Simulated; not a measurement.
Cost against accuracy: basis.ecutwfc for KI (P1, 2 atoms in the cell)

```
KI
1.0
    0.00000     3.54243     3.54243
    3.54243     0.00000     3.54243
    3.54243     3.54243     0.00000
K I
1 1
Cartesian
 -0.00572  -0.00088  -0.00735
  3.54815   3.54331   3.54978
```

Method: PBEsol, harder PAW files (source: dft) made with PBE (plane waves).

Base settings: basis.ecutwfc = 520 eV; kpoints.mp_grid.grid = 7 7 7; hamiltonian.xc = pbesol; hamiltonian.pseudopotentials = {kind: paw, source: dft}; scf.occupations.method = fixed.

Misses are taken against the tightest run, 1040 eV, which need not be fully converged itself. The energy is the free energy per atom.

The count of work is k-points × plane waves × bands × iterations; it is no time, and leaves out set-up, grids and terms that scale otherwise. 

The program's pressure holds its estimate of the finite-basis (Pulay) stress, which hides part of the cutoff error; the uncorrected pressure shows it.

The starting cell comes from a database of computed structures (which also holds hypothetical and non-ambient phases and stackings), without a prior relaxation at this level. Its atoms were displaced at random from the sites of space group no. 225. Spin-orbit coupling is off. The program's pressure includes its estimate of the finite-basis (Pulay) stress.

| basis.ecutwfc | energy less reference (meV/atom) | pressure less reference (GPa) | gap on the mesh less reference (eV) | uncorrected pressure less reference (GPa) | count of work / reference |
|---|---|---|---|---|---|
| 210 eV | 17438.08 | -1.65 | 0.033 | -269.09 | 0.089 |
| 260 eV | 3806.84 | -0.03 | 0.006 | -73.30 | 0.13 |
| 310 eV | 781.62 | -0.05 | 0.002 | -18.93 | 0.16 |
| 365 eV | 120.01 | -0.01 | 0.001 | -3.82 | 0.21 |
| 415 eV | 17.01 | 0.00 | 0.001 | -0.72 | 0.25 |
| 470 eV | 1.36 | 0.00 | 0.000 | -0.07 | 0.35 |
| 520 eV | 0.39 | 0.00 | 0.000 | 0.00 | 0.40 |
| 600 eV | 0.30 | 0.00 | 0.000 | 0.00 | 0.50 |
| 675 eV | 0.22 | 0.00 | 0.000 | 0.00 | 0.59 |
| 780 eV | 0.14 | 0.00 | 0.000 | 0.00 | 0.65 |
| 910 eV | 0.05 | 0.00 | 0.000 | 0.00 | 0.81 |
| 1040 eV | 0.00 | 0.00 | 0.000 | 0.00 | 1.0 |

Coarsest setting among those run that, with all tighter ones, holds the energy within 10 meV/atom of the reference: 470 eV, off by 1.4 meV/atom; it needs 0.35 of the reference's count of work.

Coarsest setting among those run that, with all tighter ones, holds the energy within 0.5 meV/atom of the reference: 520 eV, off by 0.39 meV/atom; it needs 0.40 of the reference's count of work.

The step from 415 eV to 780 eV: it takes the miss in the energy from 17 to 0.14 meV/atom, for 2.7 times the count of work.

Keys are those of the program.
